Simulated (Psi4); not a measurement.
C4H8O2, charge +1, doublet, geometry from GFN2-xTB (a state made from the parent by changing its charge; the spin is typed, not shown lowest); CAM-B3LYP/6-31G* run with Psi4.

The Psi4 input:
```
memory 2 GB

molecule {
1 2
  C     2.00294028   -0.41021361    0.16021527
  C     1.32017364    0.86190136   -0.23020413
  O    -0.05087630    0.69086457   -0.60976927
  C    -0.78972889   -0.14808163    0.06661509
  C    -2.24935043   -0.06307786   -0.26890317
  O    -0.37360402   -0.93543874    0.89428911
  H     1.30280795   -0.91414979    0.90202511
  H     2.09229054   -1.13156382   -0.65348369
  H     2.95175194   -0.24230305    0.66487282
  H     1.36509661    1.61938280    0.56399631
  H     1.78547838    1.30016501   -1.12863804
  H    -2.76622045    0.44666214    0.54677593
  H    -2.66678935   -1.06607459   -0.34734458
  H    -2.37278055    0.50130511   -1.19070072
}

set basis 6-31g*
set reference uks

energy('cam-b3lyp')
print_variables()
```

It wrote (shortened):

```
   => Loading Basis Set <=

    Name: 6-31G*
    Role: ORBITAL
    Keyword: BASIS

         ---------------------------------------------------------
                                   SCF
               by Justin Turney, Rob Parrish, Andy Simmonett
                          and Daniel G. A. Smith
                              UKS Reference
         ---------------------------------------------------------

  ==> Geometry <==

    Molecular point group: c1
    Full point group: C1

    Geometry (in Angstrom), charge = 1, multiplicity = 2:

       Center              X                  Y                   Z               Mass
    ------------   -----------------  -----------------  -----------------  -----------------
         C            2.021977109724    -0.404442474753     0.152992041142    12.000000000000
         C            1.339210469724     0.867672495247    -0.237427358858    12.000000000000
         O           -0.031839470276     0.696635705247    -0.616992498858    15.994914619570
         C           -0.770692060276    -0.142310494753     0.059391861142    12.000000000000
         C           -2.230313600276    -0.057306724753    -0.276126398858    12.000000000000
         O           -0.354567190276    -0.929667604753     0.887065881142    15.994914619570
         H            1.321844779724    -0.908378654753     0.894801881142     1.007825032230
         H            2.111327369724    -1.125792684753    -0.660706918858     1.007825032230
         H            2.970788769724    -0.236531914753     0.657649591142     1.007825032230
         H            1.384133439724     1.625153935247     0.556773081142     1.007825032230
         H            1.804515209724     1.305936145247    -1.135861268858     1.007825032230
         H           -2.747183620276     0.452433275247     0.539552701142     1.007825032230
         H           -2.647752520276    -1.060303454753    -0.354567808858     1.007825032230
         H           -2.353743720276     0.507076245247    -1.197923948858     1.007825032230

  Running in c1 symmetry.

  Rotational constants: A =      0.25704  B =      0.08934  C =      0.07043 [cm^-1]
  Rotational constants: A =   7705.81124  B =   2678.40014  C =   2111.53533 [MHz]
  Nuclear repulsion =  252.745808765598724

  Charge       = 1
  Multiplicity = 2
  Electrons    = 47
  Nalpha       = 24
  Nbeta        = 23

  ==> Algorithm <==

  SCF Algorithm Type is DF.
  DIIS enabled.
  MOM disabled.
  Fractional occupation disabled.
[...]
      Ntotal   =   47.0000037826 ; deviation = 3.783e-06

   @Spin Contamination Metric:   6.119842481E-03
   @S^2 Expected:                7.500000000E-01
   @S^2 Observed:                7.561198425E-01
   @S   Expected:                5.000000000E-01
   @S   Observed:                5.000000000E-01

    Orbital Energies [Eh]
    ---------------------

    Alpha Occupied:

[...]
    Alpha Virtual:

[...]
     106A      4.347402

    Beta Occupied:

[...]
    Beta Virtual:

[...]
    Final Occupation by Irrep:
              A
    DOCC [    23 ]
    SOCC [     1 ]
    NA   [    24 ]
    NB   [    23 ]

  @DF-UKS Final Energy:  -307.19650525997372

   => Energetics <=

    Nuclear Repulsion Energy =            252.7458087655987242
    One-Electron Energy =                -907.0749482470912426
    Two-Electron Energy =                 377.2702705914820172
    DFT Exchange-Correlation Energy =     -30.1376363699631362
    Empirical Dispersion Energy =           0.0000000000000000
    VV10 Nonlocal Energy =                  0.0000000000000000
    Total Energy =                       -307.1965052599737191

  UHF NO Occupations:
  HONO-2 :   22  A 1.9993820
  HONO-1 :   23  A 1.9982885
  HONO-0 :   24  A 1.0000000
  LUNO+0 :   25  A 0.0017115
  LUNO+1 :   26  A 0.0006180
  LUNO+2 :   27  A 0.0002646
  LUNO+3 :   28  A 0.0002333

Computation Completed

Properties will be evaluated at   0.000000,   0.000000,   0.000000 [a0]

Properties computed using the SCF density matrix

 Multipole Moments:

 ------------------------------------------------------------------------------------
     Multipole            Electronic (a.u.)      Nuclear  (a.u.)        Total (a.u.)
 ------------------------------------------------------------------------------------

 L = 1.  Multiply by 2.5417464519 to convert [e a0] to [Debye]
 Dipole X            :         -1.6062151            1.7267711            0.1205560
 Dipole Y            :         -0.3716916            0.5234815            0.1517899
 Dipole Z            :          0.6112943           -0.6551959           -0.0439016
 Magnitude           :                                                    0.1987493

 ------------------------------------------------------------------------------------

  Variable Map:
  ----------------------------------------------------------------------------
[...]
  Array Variable Map:
  ----------------------------------------------------------------------------
[...]
[...]
```
